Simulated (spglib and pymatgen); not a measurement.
```
CELL_PARAMETERS angstrom
      7.04103     0.00000     0.00000
     -3.52052     6.09771     0.00000
      0.00000     0.00000     4.22829
ATOMIC_POSITIONS crystal
  Li 0.76650 0.76650 0.50000
  Li 0.00000 0.23350 0.50000
  Li 0.23350 0.00000 0.50000
  Dy 0.42352 0.42352 0.00000
  Dy 0.00000 0.57648 0.00000
  Dy 0.57648 0.00000 0.00000
  Ge 0.00000 0.00000 0.00000
  Ge 0.66667 0.33333 0.50000
  Ge 0.33333 0.66667 0.50000
```

Task: Write the same structure as an XYZ file.

Result: 
```xyz
9
Lattice="7.0410 0.0000 0.0000 -3.5205 6.0977 0.0000 0.0000 0.0000 4.2283" Properties=species:S:1:pos:R:3 pbc="T T T"
Li     2.6985     4.6739     2.1141
Li    -0.8220     1.4238     2.1141
Li     1.6441     0.0000     2.1141
Dy     1.4910     2.5825     0.0000
Dy    -2.0295     3.5152     0.0000
Dy     4.0590     0.0000     0.0000
Ge     0.0000     0.0000     0.0000
Ge     3.5205     2.0326     2.1141
Ge     0.0000     4.0651     2.1141
```

The structure is the DFT-relaxed one (GGA, GGA+U or r2SCAN) of Materials Project entry mp-1079394. Worked out with spglib and pymatgen to 0.01 Å.
